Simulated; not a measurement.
Input and output of a self-consistent single point for Li3Au (P1, 4 atoms in the cell) (unnamed code)

Level of theory: PBEsol, PAW files made with PBE (plane waves; the unnamed code).

Input as run:

Input for the unnamed code:
```yaml
crystal:
  lattice:
    - [-2.02605000, 2.02605000, 3.80107000]
    - [2.02605000, -2.02605000, 3.80107000]
    - [2.02605000, 2.02605000, -3.80107000]
  atoms:
    - { symbol: Li, position_ang: [-0.00723300, 1.98308558, 1.94804077] }
    - { symbol: Li, position_ang: [2.03353625, 0.04111868, 1.83574576] }
    - { symbol: Li, position_ang: [-0.06845415, 0.03233778, 3.82707312] }
    - { symbol: Au, position_ang: [0.06820090, -0.03049205, -0.00871965] }
kpoints:
  mp_grid: { grid: [7, 7, 8] }
hamiltonian:
  xc: pbesol
  pseudopotentials: { paw: { folder: ./paw }, kind: paw }
scf:
  occupations: { method: gaussian, width: 0.1 eV }
output:
  forces: true
  eigenvalues: true
  stress: true
```

Log, with long lists cut:

```
WARN basis.ecutwfc = 420 eV, the default
Pseudopotentials: kind: paw
Pseudopotential: Li, paw, valence charge 3
Pseudopotential: Au, paw, valence charge 19
Crystal: 4 atoms, lattice volume = 62.412 Å³
Basis set: ecut = 420 eV, 1225 PW (Γ), exchange–correlation on 64×64×64 points (8 copies of the dense FFT grid, shifted against one another)
Bands: 18, of which v1, the nominal top of the filled ones, is band 14 counted from 1 (13 counted from 0)
Symmetry: 1 space group operations
Space group: P1 (ITA 1), of the structure as read, at distance tolerance 4.0e-5 Å
k-points: 197 of 392 (time reversal used)
PAW frozen core: Au, regenerated for the run's functional, and the local potential with it
Initial density: superposition of atomic densities (chi_scale 0.1, normalization cell, long waves kept (reshape's long-wave potential 0.00 eV rms))
Initial wavefunctions: pseudopotential atomic-orbital guess
Eigensolver: davidson
Functional: x = pbesol(κ = 0.804, μ = 0.12345679012345678), c = pbesol(β = 0.046)
SCF iter   1: F=—  HF=-13624.475637 eV  |F-HF|=—  |Δ(HF+E_count)|=         —  Δρ=1.63e-1  dr2=3.06e1  ethr=3.10e-3  ⟨swp⟩=3.2  Hψ=13959  notcnv=0
all-band conjugate gradients solve this SCF's bands
preconditioner: auto → Kerker (q_TF=auto, 2.387 Å⁻¹)
SCF iter   2: F=—  HF=-13620.873528 eV  |F-HF|=—  |Δ(HF+E_count)|=    3.60e0  Δρ=7.74e-2  dr2=7.51e0  ethr=3.10e-3  ⟨swp⟩=2.7  Hψ=8594  notcnv=0  defer=23
SCF iter   3: F=—  HF=-13619.469412 eV  |F-HF|=—  |Δ(HF+E_count)|=    1.40e0  Δρ=2.15e-2  dr2=7.33e-1  ethr=3.10e-3  ⟨swp⟩=2.7  Hψ=7297  notcnv=0  defer=27
SCF iter   4: F=—  HF=-13619.268704 eV  |F-HF|=—  |Δ(HF+E_count)|=   2.01e-1  Δρ=4.00e-3  dr2=1.05e-2  ethr=2.62e-3  ⟨swp⟩=2.3  Hψ=6265  notcnv=0  defer=27
SCF iter   5: F=—  HF=-13619.269001 eV  |F-HF|=—  |Δ(HF+E_count)|=   2.98e-4  Δρ=8.48e-4  dr2=9.89e-4  ethr=3.74e-5  ⟨swp⟩=1.8  Hψ=4038  notcnv=0  defer=27
SCF iter   6: F=—  HF=-13619.268777 eV  |F-HF|=—  |Δ(HF+E_count)|=   2.24e-4  Δρ=2.44e-4  dr2=5.68e-5  ethr=3.53e-6  ⟨swp⟩=2.0  Hψ=4868  notcnv=0  defer=27
SCF iter   7: F=—  HF=-13619.268764 eV  |F-HF|=—  |Δ(HF+E_count)|=   1.25e-5  Δρ=5.58e-5  dr2=3.65e-6  ethr=2.03e-7  ⟨swp⟩=2.3  Hψ=4785  notcnv=0  defer=27
SCF iter   8: F=—  HF=-13619.268764 eV  |F-HF|=—  |Δ(HF+E_count)|=   8.73e-7  Δρ=1.80e-5  dr2=3.56e-7  ethr=1.30e-8  ⟨swp⟩=2.3  Hψ=5101  notcnv=0  defer=27
SCF iter   9: F=-13619.268763 eV  HF=-13619.268763 eV  |F-HF|=1.18e-8  |Δ(HF+E_count)|=   7.57e-8  Δρ=4.79e-6  dr2=2.22e-8  ethr=3.57e-10  ⟨swp⟩=5.5  Hψ=14234  notcnv=0
SCF 1 converged in 9 iterations: F = -13619.268763 eV  dr2 = 2.22e-8
SCF converged after 9 iterations
Free energy (F): -13619.268763 eV
Harris-Foulkes:  -13619.268763 eV  (|F-HF|=1.18e-8)
Internal energy: -13619.262379 eV  (E = F + TS)
E sigma→0 (E₀):  -13619.265571 eV
Entropy (-TS):   -0.006384 eV (-1.596 meV/atom)
Fermi energy:    6.904657 eV
--- Per-component energies (eV) ---
  E_band       = -684.831730
  E_kinetic    = 627.415862
  E_local      = -3302.229342  (includes V_loc(G=0)·N_el)
  E_nonlocal   = 40.741545
  E_hartree    = 1345.760150
  E_xc         = -240.376245
  E_vxc        = -295.136729  (∫ρ·V_xc dr)
  E_paw        = -9657.558921  (= ΣΔE_a)
  E_vpaw       = -447.152980  (= ΣTr[D̂ρ^β])
  E_aug_tail   = 0.002330  (compensation charges beyond the density's cutoff)
  E_ewald      = -2433.327286
  E_core_change = 0.309527  (= ΣΔE_core)
  E_smearing   = -0.006384  (= −TS)
  E_closure    = 0.000000  (closes the sum)
  Σ components = -13619.268763   (vs F -13619.268763, Δ=0.00e0)
--- Forces (eV/Å), atoms counted from 1 ---
  atom   1  Li     0.06079373     0.15365336    -0.09085289
  atom   2  Li     0.00732553    -0.15847260     0.16264551
  atom   3  Li     0.14812571    -0.08009465    -0.07781817
  atom   4  Au    -0.21615605     0.08487599     0.00602462
  max |Σ_I F_I| component: 8.89e-5 eV/Å
--- Stress (GPa, compression-positive) ---
       -0.963418      -0.053839      -0.126965
       -0.053839      -0.800279      -0.259963
       -0.126965      -0.259963      -1.539851
  P = ⅓ Tr σ = -1.1012 GPa (-11.012 kbar)
  The stress holds the Pulay correction. Without it, at fixed plane waves, as pw.x and ABINIT print it: P = -1.1149 GPa
--- Band table (eV; the first three rows and the last of 197) ---
  k-point 0: bands = ["-98.8373", "-50.1289", "-50.1183", "-50.0999", "-38.6195", "-38.3774", "-38.3516", "0.9406", "2.3800", "2.5965", "2.6489", "2.6813", "2.9585", "9.3295", "10.9765", "11.0274", "11.8692", "12.3378"]
  k-point 1: bands = ["-98.8373", "-50.1289", "-50.1184", "-50.1000", "-38.6189", "-38.3758", "-38.3536", "1.1713", "2.4600", "2.5804", "2.6393", "2.7021", "2.8812", "9.5783", "9.9175", "10.1144", "10.5527", "12.3925"]
  k-point 2: bands = ["-98.8373", "-50.1289", "-50.1188", "-50.1003", "-38.6176", "-38.3718", "-38.3583", "1.8072", "2.5482", "2.6326", "2.6778", "2.7216", "2.8350", "8.2337", "8.3625", "9.4988", "10.9102", "11.5286"]
  k-point 196: bands = ["-98.8373", "-50.1289", "-50.1188", "-50.1005", "-38.6171", "-38.3705", "-38.3599", "2.1265", "2.5765", "2.6006", "2.7053", "2.8249", "2.8925", "7.1353", "7.8589", "9.4546", "10.2598", "12.2342"]
```

The run converged in 9 iterations.

The starting cell comes from a database of computed structures (which also holds hypothetical and non-ambient phases and stackings), without a prior relaxation at this level. Its atoms were displaced at random from the sites of space group no. 139. Spin-orbit coupling is off. The unnamed code's pressure includes its estimate of the finite-basis (Pulay) stress.
